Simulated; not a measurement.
MgSe: one structure

An unreduced description of a crystal follows.

```yaml
crystal:
  lattice:
    - [-1.88045, 3.25703, 3.45775]
    - [-1.88045, 3.25703, -3.45775]
    - [-3.76090, 0.00000, 0.00000]
  atoms:
    - { symbol: Mg, position: [0.72288, 0.16500, 0.12312] }
    - { symbol: Mg, position: [0.22288, 0.66500, 0.12312] }
    - { symbol: Se, position: [0.63954, 0.58167, 0.45646] }
    - { symbol: Se, position: [0.13954, 0.08167, 0.45646] }
```

Task: Determine the space group and list the independent atoms.

Result: Hexagonal, point group -6m2, Pearson symbol hP2; the primitive cell holds 2 atoms. Sites, in one of the equivalent choices of origin:

Space group P-6m2 (No. 187); a = b = 3.7609 Å, c = 3.4577 Å, α = β = 90.00°, γ = 120.00°

| atom | site | symmetry | x | y | z |
|---|---|---|---|---|---|
| Mg | 1a | -6m2 | 0.0000 | 0.0000 | 0.0000 |
| Se | 1f | -6m2 | 0.6667 | 0.3333 | 0.5000 |

Cell and atoms are relaxed ones (PBEsol, not spin-polarised, no dispersion term). These elements were put into this structure type; it need not be a real phase. Analysis: spglib and pymatgen, 0.01 Å.
